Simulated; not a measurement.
Unnamed-code run on FeAl (Pm-3m, 2 atoms in the cell): self-consistent single point.

Method of the run: PBE (plane waves, PAW; the unnamed code).

The change in words: parallel starting moments (0 0.2 μB); magnetization.spin_polarized: default → true. Reference geometry:
```
FeAl
1.0
    2.91058     0.00000     0.00000
    0.00000     2.91058     0.00000
    0.00000     0.00000     2.91058
Al Fe
1 1
Direct
  0.50000   0.50000   0.50000
  0.00000   0.00000   0.00000
```

Reference input (self-consistent single point, DFT, PBE, plane waves, default PAW files): basis.ecutwfc = 30.9 Ry; kpoints.mp_grid.grid = 11 11 11; hamiltonian.xc = pbe; hamiltonian.pseudopotentials = {kind: paw} (the program's default PAW files); scf.occupations.method = gaussian; scf.occupations.width = 0.0073 Ry. This run's input differs from it in these lines:

Input for the unnamed code:
```diff
@@ -7,3 +7,3 @@
     - { symbol: Al, position: [0.500000, 0.500000, 0.500000] }
-    - { symbol: Fe, position: [0.000000, 0.000000, 0.000000] }
+    - { symbol: Fe, position: [0.000000, 0.000000, 0.000000], spin: 0.2 }
 basis:
@@ -15,2 +15,4 @@
   pseudopotentials: { kind: paw }
+magnetization:
+  spin_polarized: true
 scf:
```

Output, abridged:

```
SCF iter   1: F=—  HF=-5018.178915 eV  |F-HF|=—  |Δ(HF+E_count)|=         —  Δρ=9.27e-2 (↑3.20e-2 ↓9.27e-2)  dr2=1.40e0  dr2_m=5.65e-1  M=0.773 μB ∫|m|=0.827 μB  β_m=0.30  ethr=3.10e-3  ⟨swp⟩=4.1  Hψ=7243  notcnv=0
Mixer restart at iter 1: flushing history
all-band conjugate gradients solve this SCF's bands
preconditioner: auto → none
   [... lines left out ...]
SCF iter  10: F=—  HF=-5018.608527 eV  |F-HF|=—  |Δ(HF+E_count)|=   2.79e-8  Δρ=5.02e-6 (↑1.71e-6 ↓5.02e-6)  dr2=9.15e-9  dr2_m=8.28e-10  M=0.711 μB ∫|m|=0.822 μB  β_m=0.97  ethr=2.65e-11  ⟨swp⟩=2.6  Hψ=2574  notcnv=0  defer=11
SCF iter  11: F=-5018.608527 eV  HF=-5018.608527 eV  |F-HF|=1.91e-10  |Δ(HF+E_count)|=   1.53e-9  Δρ=8.60e-7 (↑8.60e-7 ↓4.92e-7)  dr2=2.09e-10  dr2_m=3.36e-11  M=0.711 μB ∫|m|=0.822 μB  ethr=2.65e-11  ⟨swp⟩=2.3  Hψ=4008  notcnv=0
SCF 1 converged in 11 iterations: F = -5018.608527 eV  dr2 = 2.09e-10
Magnetization: 0.7106 μB (9.8553 up, 9.1447 down)
Absolute magnetization: 0.8219 μB (∫|ρ↑−ρ↓|, with the PAW one-centre terms)
Spin contamination: 0.0087 ħ² per cell (⟨S²⟩ above its minimum at these occupations)
Per-site moments (μB) at R_I (Å): [(-0.03021808238423843, 1.039763155116559), (0.7488201211290508, 1.039763155116559)]
Free energy (F): -5018.608527 eV
Internal energy: -5018.597573 eV  (E = F + TS)
E sigma→0 (E₀):  -5018.603050 eV
Entropy (-TS):   -0.010953 eV (-5.477 meV/atom)
Fermi energy:    13.486520 eV
--- Forces (eV/Å), atoms counted from 1 ---
  atom   1  Al     0.00000000    -0.00000000     0.00000000
  atom   2  Fe     0.00000000     0.00000000     0.00000000
--- Stress (GPa, compression-positive) ---
       -6.096995       0.000000       0.000000
        0.000000      -6.096995       0.000000
        0.000000       0.000000      -6.096995
  P = ⅓ Tr σ = -6.0970 GPa (-60.970 kbar)
  The stress holds the Pulay correction. Without it, at fixed plane waves, as pw.x and ABINIT print it: P = -6.1674 GPa
```

The run converged in 11 iterations. Against the reference run the free energy goes down by 21.3 meV/atom, the pressure goes from -7.06 to -6.10 GPa and a net moment of 0.36 μB/atom forms.

The starting cell has typed, rounded lattice constants, without a prior relaxation at this level. Its lattice was rescaled by a random factor within 2.5 % of one. With a pressure of about -6 GPa the cell is away from its equilibrium volume at this level. The unnamed code's pressure includes its estimate of the finite-basis (Pulay) stress.
